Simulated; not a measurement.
# Li on Ru(0001): change of the work function, part 3 of 5

How does Li on the hcp site change the work function of Ru(0001) as the layer fills?

Plane-wave DFT, PBE, built-in PAW.

So far, work function, upper face (eV): step 2 (the clean slab) 5.03; step 3 (17 atoms, coverage 0.25 ML, cell 2x2) 2.35.

## Step 4: Adsorbate added, k-mesh 7×7×1, coverage 0.5 ML

System of this step: Li/Ru(0001). The cell holds 18 atoms: 16 Ru and 2 Li. Cell: a = 5.400 Å, b = 5.400 Å, c = 26.795 Å, α = 90.0°, β = 90.0°, γ = 60.0°. Vacuum lies along c.

Another coverage, to see how the dipoles act on each other as their distance changes.

input.yaml reads:

```yaml
crystal:
  lattice:
    - [5.4, 0.0, 0.0]
    - [2.7, 4.6765371804, 0.0]
    - [0.0, 0.0, 26.795282744]
  atoms:
    - { symbol: Ru, position: [0.3333333333, 0.3333333333, 0.3358800161] }
    - { symbol: Ru, position: [0.0, 0.0, 0.415685108] }
    - { symbol: Ru, position: [0.3333333333, 0.3333333333, 0.4962675037] }
    - { symbol: Ru, position: [0.0, 0.0, 0.5738770942] }
    - { symbol: Ru, position: [0.3333333333, 0.8333333333, 0.3358800161] }
    - { symbol: Ru, position: [0.0, 0.5, 0.415685108] }
    - { symbol: Ru, position: [0.3333333333, 0.8333333333, 0.4962675037] }
    - { symbol: Ru, position: [0.0, 0.5, 0.5738770942] }
    - { symbol: Ru, position: [0.8333333333, 0.3333333333, 0.3358800161] }
    - { symbol: Ru, position: [0.5, 0.0, 0.415685108] }
    - { symbol: Ru, position: [0.8333333333, 0.3333333333, 0.4962675037] }
    - { symbol: Ru, position: [0.5, 0.0, 0.5738770942] }
    - { symbol: Ru, position: [0.8333333333, 0.8333333333, 0.3358800161] }
    - { symbol: Ru, position: [0.5, 0.5, 0.415685108] }
    - { symbol: Ru, position: [0.8333333333, 0.8333333333, 0.4962675037] }
    - { symbol: Ru, position: [0.5, 0.5, 0.5738770942] }
    - { symbol: Li, position: [0.3333333333, 0.3333333333, 0.6641199839] }
    - { symbol: Li, position: [0.8333333333, 0.3333333333, 0.6641199839] }
kpoints:
  mp_grid: { grid: [7, 7, 1] }
hamiltonian:
  xc: pbe
scf:
  occupations: { method: fermi_dirac, width: 0.1 }
  convergence: { dr2_threshold: 1.0e-08 }
efield:
  axis: 3
  dipole_correction: true
  ramp_position: 0.97
  ramp_width: 0.06
relax:
  f_tol: 0.02
  max_steps: 60
  constraints: [{ sites: [0, 1, 4, 5, 8, 9, 12, 13] }]
output:
  bader: true
  dos: { projected: true, e_range: [-8, 4] }
  write_potential: true
  write_density: true
  volumetric_format: npy
```

Started as:

```bash
dft run input.yaml --threads 4 --pin off --max-ram 12288MiB --backend cpu --events-out ev --progress --plain --runs-dir out
```

Numbers of over 12 decimals in the logs are rounded to 6 here.

The program printed:

```text
[...]
Crystal: 18 atoms, lattice volume = 676.669 Å³
Basis set: ecut = 420 eV, 13139 PW (Γ), exchange–correlation on 80×80×360 points (8 copies of the dense FFT grid, shifted against one another)
Bands: 158, of which v1, the nominal top of the filled ones, is band 131 counted from 1 (130 counted from 0)
Symmetry: 4 space group operations
[...]
k-points: 16 of 49 (time reversal used)
[...]
SCF iter   1: F=—  HF=-94462.103927 eV  |F-HF|=—  |Δ(HF+E_count)|=         —  Δρ=1.45e-2  dr2=4.53e1  ethr=1.77e-3  p=0.492 e·Å  D=1.32e-1 V/Å  ΔV_dip=-3.53 eV  dr2_dipole=2.45e1  V_vac-E_F(+/−)=1.34/4.86 eV  ⟨swp⟩=8.1  Hψ=10637  notcnv=0
[...]
SCF iter  12: F=-94461.284700 eV  HF=-94461.284700 eV  |F-HF|=4.95e-10  |Δ(HF+E_count)|=   3.28e-8  Δρ=5.56e-7  dr2=7.11e-9  ethr=3.82e-12  p=0.340 e·Å  D=9.09e-2 V/Å  ΔV_dip=-2.44 eV  dr2_dipole=8.32e-10  V_vac-E_F(+/−)=2.62/5.06 eV  ⟨swp⟩=10.4  Hψ=17741  notcnv=0
SCF 1 converged in 12 iterations: F = -94461.284700 eV  dr2 = 7.11e-9
[...]
relax step   1: F+E_penalty+E_count = -94461.28470043 eV  Δ(F+E_penalty+E_count) = +0.000e0 eV  max|allowed force component| = 6.089e-1 eV/Å  Δτ_max = 0.0000 Å  (12 SCF iters, accepted)
[...]
SCF iter  11: F=-94461.476874 eV  HF=-94461.476874 eV  |F-HF|=1.49e-8  |Δ(HF+E_count)|=   1.10e-8  Δρ=6.51e-7  dr2=5.58e-9  ethr=3.82e-12  p=0.376 e·Å  D=1.01e-1 V/Å  ΔV_dip=-2.70 eV  dr2_dipole=1.08e-10  V_vac-E_F(+/−)=2.36/5.06 eV  ⟨swp⟩=11.4  Hψ=18461  notcnv=0
SCF 2 converged in 11 iterations: F = -94461.476874 eV  dr2 = 5.58e-9
relax step   2: F+E_penalty+E_count = -94461.47687363 eV  Δ(F+E_penalty+E_count) = -1.922e-1 eV  max|allowed force component| = 1.829e-1 eV/Å  Δτ_max = 0.1950 Å  (11 SCF iters, accepted)
[...]
SCF iter  10: F=-94461.505844 eV  HF=-94461.505844 eV  |F-HF|=1.98e-8  |Δ(HF+E_count)|=   5.94e-8  Δρ=5.95e-7  dr2=4.38e-9  ethr=2.67e-12  p=0.383 e·Å  D=1.02e-1 V/Å  ΔV_dip=-2.74 eV  dr2_dipole=7.95e-10  V_vac-E_F(+/−)=2.32/5.06 eV  ⟨swp⟩=10.9  Hψ=18373  notcnv=0
SCF 3 converged in 10 iterations: F = -94461.505844 eV  dr2 = 4.38e-9
relax step   3: F+E_penalty+E_count = -94461.50584406 eV  Δ(F+E_penalty+E_count) = -2.897e-2 eV  max|allowed force component| = 9.901e-2 eV/Å  Δτ_max = 0.1476 Å  (10 SCF iters, accepted)
[...]
relax step   4: F+E_penalty+E_count = -94461.51182567 eV  Δ(F+E_penalty+E_count) = -5.982e-3 eV  max|allowed force component| = 4.028e-2 eV/Å  Δτ_max = 0.0468 Å  (9 SCF iters, accepted)
[...]
relax step   5: F+E_penalty+E_count = -94461.51358490 eV  Δ(F+E_penalty+E_count) = -1.759e-3 eV  max|allowed force component| = 1.013e-2 eV/Å  Δτ_max = 0.0602 Å  (9 SCF iters, accepted)
SCF iter   1: F=—  HF=-94461.513389 eV  |F-HF|=—  |Δ(HF+E_count)|=         —  Δρ=4.12e-4  dr2=2.87e-3  ethr=9.65e-6  p=0.383 e·Å  D=1.02e-1 V/Å  ΔV_dip=-2.74 eV  dr2_dipole=1.42e-4  V_vac-E_F(+/−)=2.32/5.06 eV  ⟨swp⟩=2.4  Hψ=4331  notcnv=0
[...]
SCF iter   8: F=-94461.513745 eV  HF=-94461.513745 eV  |F-HF|=7.33e-9  |Δ(HF+E_count)|=   4.28e-8  Δρ=4.46e-7  dr2=2.31e-9  ethr=3.82e-12  p=0.383 e·Å  D=1.02e-1 V/Å  ΔV_dip=-2.74 eV  dr2_dipole=5.20e-14  V_vac-E_F(+/−)=2.32/5.06 eV  ⟨swp⟩=10.2  Hψ=17153  notcnv=0
SCF 6 converged in 8 iterations: F = -94461.513745 eV  dr2 = 2.31e-9
relax step   6: F+E_penalty+E_count = -94461.51374502 eV  Δ(F+E_penalty+E_count) = -1.601e-4 eV  max|allowed force component| = 6.858e-3 eV/Å  Δτ_max = 0.0242 Å  (8 SCF iters, accepted)
[...]
SCF converged after 8 iterations
Free energy (F): -94461.513745 eV
[...]
Internal energy: -94460.873335 eV  (E = F + TS)
E sigma→0 (E₀):  -94461.193540 eV
Entropy (-TS):   -0.640410 eV (-35.578 meV/atom)
Fermi energy:    5.368298 eV
Dipole field:    D = 0.102382 V/Å  (p = 0.382858 e·Å, saw-weighted, corrected)
Work function:   Φ+ = 2.3200 eV   Φ− = 5.0634 eV
[...]
--- Forces (eV/Å), atoms counted from 1 ---
  atom   1  Ru    -0.00000000    -0.01575264     0.49792049
  atom   2  Ru     0.00000000     0.02135864    -0.45456041
  atom   3  Ru    -0.00000000     0.00247632     0.00209218
  atom   4  Ru     0.00000000     0.00485436     0.00027507
  atom   5  Ru     0.00000000     0.02275542     0.42574956
  atom   6  Ru    -0.00000000    -0.02768031    -0.46724999
  atom   7  Ru     0.00000000    -0.00153518    -0.00153427
  atom   8  Ru     0.00000000    -0.00685762    -0.00066874
  atom   9  Ru    -0.00000000    -0.01575264     0.49792049
  atom  10  Ru     0.00000000     0.02135864    -0.45456041
  atom  11  Ru    -0.00000000     0.00247632     0.00209218
  atom  12  Ru     0.00000000     0.00485436     0.00027507
  atom  13  Ru     0.00000000     0.02275542     0.42574956
  atom  14  Ru    -0.00000000    -0.02768031    -0.46724999
  atom  15  Ru     0.00000000    -0.00153518    -0.00153427
  atom  16  Ru     0.00000000    -0.00685762    -0.00066874
  atom  17  Li     0.00000000     0.00038073    -0.00202190
  atom  18  Li     0.00000000     0.00038073    -0.00202190
  max |Σ_I F_I| component: 4.00e-6 eV/Å
--- Band table (eV; the first three rows and the last of 16) ---
  k-point 0: bands = [... 127 lower, 5.5393, 5.7764, 6.0241, 6.2517, 6.3416, 6.3458, 6.3572, 6.5019, ... 23 higher]
  k-point 1: bands = [... 127 lower, 5.4909, 5.5757, 5.8657, 5.9157, 6.0718, 6.1276, 6.1791, 6.2841, ... 23 higher]
  k-point 2: bands = [... 127 lower, 5.1801, 5.2591, 5.3632, 5.3979, 5.5217, 5.6748, 5.7051, 5.8546, ... 23 higher]
  k-point 15: bands = [... 127 lower, 4.7817, 4.8303, 4.9216, 5.0364, 5.0979, 5.1551, 5.5883, 5.7712, ... 23 higher]
--- Relaxed structure (6 steps of the walk, 6 accepted, 0 SCFs on fresh bases) ---
  F+E_penalty+E_count = -94461.51374502 eV   max|allowed force component| = 6.858e-3 eV/Å
  atoms:
    - { symbol: Ru, position: [0.333333, 0.3333333333, 0.3358800161] }
    - { symbol: Ru, position: [-1.7732728865181675e-17, 0.0, 0.415685108] }
    - { symbol: Ru, position: [0.333691, 0.332617, 0.496266] }
    - { symbol: Ru, position: [0.00310743, -0.00621486, 0.574960] }
    - { symbol: Ru, position: [0.333333, 0.833333, 0.3358800161] }
    - { symbol: Ru, position: [2.7755575615628914e-17, 0.500000, 0.415685108] }
    - { symbol: Ru, position: [0.332723, 0.834554, 0.495822] }
    - { symbol: Ru, position: [-0.00191635, 0.503833, 0.573682] }
    - { symbol: Ru, position: [0.833333, 0.3333333333, 0.3358800161] }
    - { symbol: Ru, position: [0.5, 0.0, 0.415685108] }
    - { symbol: Ru, position: [0.833691, 0.332617, 0.496266] }
    - { symbol: Ru, position: [0.503107, -0.00621486, 0.574960] }
    - { symbol: Ru, position: [0.83333333335, 0.833333, 0.3358800161] }
    - { symbol: Ru, position: [0.500000, 0.500000, 0.415685108] }
    - { symbol: Ru, position: [0.832723, 0.834554, 0.495822] }
    - { symbol: Ru, position: [0.498084, 0.503833, 0.573682] }
    - { symbol: Li, position: [0.309408, 0.381184, 0.653522] }
    - { symbol: Li, position: [0.809408, 0.381184, 0.653522] }
--- Bader charges: 18 sites ---
  site symbol  charge [e]  shift [e]
     0     Ru     -0.0534     0.0000
     1     Ru      0.0507     0.0000
     2     Ru      0.0382     0.0000
     3     Ru     -0.2516     0.0001
     4     Ru     -0.0523     0.0000
     5     Ru      0.0488     0.0000
     6     Ru      0.0417     0.0000
     7     Ru     -0.6168     0.0005
     8     Ru     -0.0534     0.0000
     9     Ru      0.0507     0.0000
    10     Ru      0.0382     0.0000
    11     Ru     -0.2516     0.0001
    12     Ru     -0.0523     0.0000
    13     Ru      0.0488     0.0000
    14     Ru      0.0417     0.0000
    15     Ru     -0.6168     0.0005
    16     Li      0.7946     0.0007
    17     Li      0.7946     0.0007
  estimated error of the sums over rays = 3.7e-4 e
```

The job ended after 5.9 min (4 threads of Arm Neoverse V2, shared host; peak memory 3.1 GiB).

Step by step:

| step | energy less that of the first step (eV) | largest force component (eV/Å) |
| --- | --- | --- |
| 1 | 0.0000 | 0.6089 |
| 2 | -0.1922 | 0.1829 |
| 3 | -0.2211 | 0.0990 |
| 4 | -0.2271 | 0.0403 |
| 5 | -0.2289 | 0.0101 |
| 6 | -0.2290 | 0.0069 |

The run keeps the 4 symmetry operations that it works with, so distortions that break them were not tested.

The atoms that moved most (Å):

| atom | dx | dy | dz | length |
| --- | --- | --- | --- | --- |
| Li18 | 0.000 | 0.224 | -0.284 | 0.362 |
| Li17 | 0.000 | 0.224 | -0.284 | 0.362 |
| Ru4 | 0.000 | -0.029 | 0.029 | 0.041 |
| Ru12 | 0.000 | -0.029 | 0.029 | 0.041 |
| Ru16 | 0.000 | 0.018 | -0.005 | 0.019 |
| Ru8 | 0.000 | 0.018 | -0.005 | 0.019 |
| Ru7 | 0.000 | 0.006 | -0.012 | 0.013 |
| Ru15 | 0.000 | 0.006 | -0.012 | 0.013 |

Final coordinates:

```xyz
18
Lattice="5.4000 0.0000 0.0000 2.7000 4.6765 0.0000 0.0000 0.0000 26.7953" Properties=species:S:1:pos:R:3
Ru    2.7000    1.5588    9.0000
Ru    0.0000    0.0000   11.1384
Ru    2.7000    1.5555   13.2976
Ru    0.0000   -0.0291   15.4062
Ru    4.0500    3.8971    9.0000
Ru    1.3500    2.3383   11.1384
Ru    4.0500    3.9028   13.2857
Ru    1.3500    2.3562   15.3720
Ru    5.4000    1.5588    9.0000
Ru    2.7000    0.0000   11.1384
Ru    5.4000    1.5555   13.2976
Ru    2.7000   -0.0291   15.4062
Ru    6.7500    3.8971    9.0000
Ru    4.0500    2.3383   11.1384
Ru    6.7500    3.9028   13.2857
Ru    4.0500    2.3562   15.3720
Li    2.7000    1.7826   17.5113
Li    5.4000    1.7826   17.5113
```

Numbers from this step:

```yaml
energy_at_zero_smearing: -94461.1935 eV
work_function_upper_face: 2.320 eV
work_function_lower_face: 5.063 eV
dipole_along_the_normal: 0.3829 e·Å
step_between_the_vacuum_levels: -2.743 eV
```

The density of states has structure finer than the step of the table below, so its rows give means over 0.25 eV, whole bins alone (the curve runs from -8 to 1.98 eV). Peaks (eV: height): -4.120: 44.3, -3.490: 42.2, -2.680: 39.7, -2.200: 38.8, -2.020: 42.4, -1.470: 39.3, 0.900: 36.3.

The density of states by energy, zero at the Fermi level; means over each step:

| energy (eV) | density of states (states/eV a cell) |
| --- | --- |
| -7.75 | 0 |
| -7.50 | 0.310 |
| -7.25 | 0.859 |
| -7.00 | 0.929 |
| -6.75 | 0.961 |
| -6.50 | 1.09 |
| -6.25 | 2.05 |
| -6.00 | 7.22 |
| -5.75 | 17.4 |
| -5.50 | 18.3 |
| -5.25 | 23.0 |
| -5.00 | 19.4 |
| -4.75 | 14.8 |
| -4.50 | 25.3 |
| -4.25 | 22.6 |
| -4.00 | 18.7 |
| -3.75 | 17.0 |
| -3.50 | 20.8 |
| -3.25 | 13.8 |
| -3.00 | 21.2 |
| -2.75 | 30.3 |
| -2.50 | 20.3 |
| -2.25 | 27.2 |
| -2.00 | 34.4 |
| -1.75 | 29.4 |
| -1.50 | 26.4 |
| -1.25 | 23.3 |
| -1.00 | 15.9 |
| -0.75 | 13.5 |
| -0.50 | 21.9 |
| -0.25 | 20.7 |
| 0.00 | 18.6 |
| 0.25 | 18.9 |
| 0.50 | 21.6 |
| 0.75 | 17.4 |
| 1.00 | 29.2 |
| 1.25 | 28.8 |
| 1.50 | 26.5 |
| 1.75 | 15.0 |

Projected DOS per atom over height of the atomic layer and energy from the Fermi level. Layers: Ru4 Ru4 Ru4 Ru4 Li2 from below.

Values in states/eV, 22 rows by 5 columns, each cell a mean:
```
0.80 0.88 0.94 0.87 0.33
1.45 1.97 2.03 1.31 0.37
1.57 1.37 1.26 1.34 0.46
1.32 1.07 0.98 1.28 0.35
1.53 0.88 0.84 1.31 0.19
1.52 0.87 0.88 1.37 0.19
1.25 0.73 0.74 1.08 0.25
1.85 1.36 1.35 1.69 0.15
2.37 1.55 1.61 2.19 0.19
1.68 1.24 1.37 1.94 0.13
1.63 1.64 1.53 1.86 0.12
0.93 1.04 1.02 1.07 0.05
1.07 1.06 1.02 1.05 0.02
1.18 1.51 1.38 1.27 0.01
1.41 1.30 1.19 1.37 0.01
0.84 1.47 1.52 0.99 0.02
0.57 1.80 1.89 0.75 0.02
0.21 0.92 1.04 0.33 0.01
0.03 0.13 0.13 0.05 0.00
0.02 0.09 0.10 0.03 0.00
0.01 0.07 0.07 0.02 0.00
0.00 0.00 0.00 0.00 0.00
```
Columns: height of the atomic layer (Å) from 9 to 17.5; rows upwards: energy from the Fermi level (eV) from -7.96 to 1.95.

The relaxation took 6 steps and lowered the energy by 0.23 eV; the largest force on the free atoms ends at 0.0069 eV/Å.

The covered face has 2.32 eV, -2.71 eV against the clean one; the bare back face has moved by +0.00 eV, a measure of how thin the slab is.

## Step 5: Adsorbate added, k-mesh 13×13×1, coverage 1 ML

System of this step: Li/Ru(0001). The cell holds 5 atoms: 4 Ru and 1 Li. Its edges and angles: a = 2.700 Å, b = 2.700 Å, c = 26.795 Å, α = 90.0°, β = 90.0°, γ = 60.0°. Vacuum lies along c.

Another coverage, to see how the dipoles act on each other as their distance changes.

input.yaml, the sections that differ from step 4:

```yaml
crystal:
  lattice:
    - [2.7, 0.0, 0.0]
    - [1.35, 2.3382685902, 0.0]
    - [0.0, 0.0, 26.795282744]
  atoms:
    - { symbol: Ru, position: [0.6666666667, 0.6666666667, 0.3358800161] }
    - { symbol: Ru, position: [0.0, 0.0, 0.415685108] }
    - { symbol: Ru, position: [0.6666666667, 0.6666666667, 0.4962675037] }
    - { symbol: Ru, position: [0.0, 0.0, 0.5738770942] }
    - { symbol: Li, position: [0.6666666667, 0.6666666667, 0.6641199839] }
kpoints:
  mp_grid: { grid: [13, 13, 1] }
relax:
  f_tol: 0.02
  max_steps: 60
  constraints: [{ sites: [0, 1] }]
output:
  bader: true
  write_potential: true
  write_density: true
  volumetric_format: npy
# hamiltonian, scf, efield: as in step 4
```

The program printed:

```text
[...]
Crystal: 5 atoms, lattice volume = 169.167 Å³
Basis set: ecut = 420 eV, 3347 PW (Γ), exchange–correlation on 40×40×360 points (8 copies of the dense FFT grid, shifted against one another)
Bands: 41, of which v1, the nominal top of the filled ones, is band 34 counted from 1 (33 counted from 0)
Symmetry: 6 space group operations
[...]
- { symbol: Ru, position: [-2.1761666202311026e-17, -2.22044604937956e-17, 0.574480] }
    - { symbol: Li, position: [0.666667, 0.666667, 0.655690] }
--- Bader charges: 5 sites ---
  site symbol  charge [e]  shift [e]
     0     Ru     -0.0533     0.0000
     1     Ru      0.0494     0.0000
     2     Ru      0.0298     0.0000
     3     Ru     -0.7849     0.0004
     4     Li      0.7589     0.0004
  estimated error of the sums over rays = 3.0e-4 e
[key lines of the parts left out:]
SCF converged after 9 iterations
Free energy (F): -23717.930027 eV
Fermi energy:    5.192601 eV
Dipole field:    D = 0.051436 V/Å  (p = 0.048086 e·Å, saw-weighted, corrected)
Work function:   Φ+ = 3.6999 eV   Φ− = 5.0782 eV
```

Elapsed: 23 s, on 4 threads; peak memory 0.47 GiB.

Step by step:

| step | energy less that of the first step (eV) | largest force component (eV/Å) |
| --- | --- | --- |
| 1 | 0.0000 | 0.6011 |
| 2 | -0.0549 | 0.2762 |
| 3 | -0.0621 | 0.0473 |
| 4 | -0.0625 | 0.0038 |

Forces are held to the 6 operations that the run works with; a distortion that breaks them can't arise in this run.

The atoms that moved most (Å):

| atom | dx | dy | dz | length |
| --- | --- | --- | --- | --- |
| Li5 | 0.000 | 0.000 | -0.226 | 0.226 |
| Ru4 | 0.000 | 0.000 | 0.016 | 0.016 |
| Ru3 | 0.000 | 0.000 | -0.010 | 0.010 |

Final coordinates:

```xyz
5
Lattice="2.7000 0.0000 0.0000 1.3500 2.3383 0.0000 0.0000 0.0000 26.7953" Properties=species:S:1:pos:R:3
Ru    2.7000    1.5588    9.0000
Ru    0.0000    0.0000   11.1384
Ru    2.7000    1.5588   13.2873
Ru    0.0000    0.0000   15.3934
Li    2.7000    1.5588   17.5694
```

The relaxation took 4 steps and lowered the energy by 0.063 eV; the largest force on the free atoms ends at 0.0038 eV/Å.

The covered face has 3.70 eV, -1.33 eV against the clean one; the bare back face has moved by +0.02 eV, a measure of how thin the slab is.

## Step 6: Work function against coverage

This step: plane-wave DFT, PBE, built-in PAW; work function against coverage.

The runs are now put side by side.

This step gave:

```
work function of the clean face     : 5.030 eV
largest change of the work function : -2.710 eV
```

Work function of the covered face against coverage:

| coverage (adsorbates/nm²) | work function of the covered face (eV) |
| --- | --- |
| 0.00 | 5.03 |
| 3.96 | 2.35 |
| 7.92 | 2.32 |
| 15.84 | 3.70 |

The dipole per adsorbate comes from the change of the cell's dipole. Coverage, by row:

| coverage (1/nm²) | coverage (ML) | work function (eV) | change (eV) | dipole per adsorbate, positive end outwards (debye) | mean height of the added atoms over the highest substrate atom (Å) |
| --- | --- | --- | --- | --- | --- |
| 3.96 | 0.25 | 2.353 | -2.677 | 1.803 | 2.146 |
| 7.92 | 0.5 | 2.32 | -2.71 | 0.909 | 2.105 |
| 15.84 | 1 | 3.7 | -1.33 | 0.226 | 2.176 |

(Part 3 of 5 ends here.)

[Logs are printed without paths, hosts, clocks, repeated set-up lines and the standing remarks that a program may print on its own settings, such as how far it seeks lower states.]

[Hosts, paths, dates, database ids (printed as entryN), source tags and the programs' standing remarks are cut or masked in the printed files.]

[Maps of the electrostatic potential energy from the program leave out the sawtooth potential of an applied field or a dipole correction, so their vacuum need not be flat; planar profiles and work functions include it.]

[The density of states shown here was stored with 400 of the rows of the run's finer table, so its peaks can read low, often by over a quarter, or be missed, and its means over a window can be off by a tenth or more.]
